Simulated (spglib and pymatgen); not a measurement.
# TmB2Ru in Pnma

Space group Pnma (No. 62); a = 5.8579 Å, b = 5.2866 Å, c = 6.3144 Å, α = 90.00°, β = 90.00°, γ = 90.00°

| atom | site | symmetry | x | y | z |
|---|---|---|---|---|---|
| Tm | 4c | .m. | 0.0113 | 0.2500 | 0.3356 |
| B | 8d | 1 | 0.1331 | 0.5838 | 0.0366 |
| Ru | 4c | .m. | 0.1819 | 0.2500 | 0.8182 |

Task: How many optical modes are there at Γ, of which symmetry, and which show in IR and Raman spectra?

Result: Point group mmm, 16 atoms in the primitive cell, 48 modes. Γ = 7Ag + 5B1g + 7B2g + 5B3g + 5Au + 7B1u + 5B2u + 7B3u. Acoustic: B1u + B2u + B3u. IR active: 6B1u + 4B2u + 6B3u. Raman active: 7Ag + 5B1g + 7B2g + 5B3g. Silent: 5Au. (Labels as in phonopy's character tables, standard setting.)

Structure: Materials Project mp-1188615, relaxed with DFT. Analysis: spglib and pymatgen, 0.01 Å.
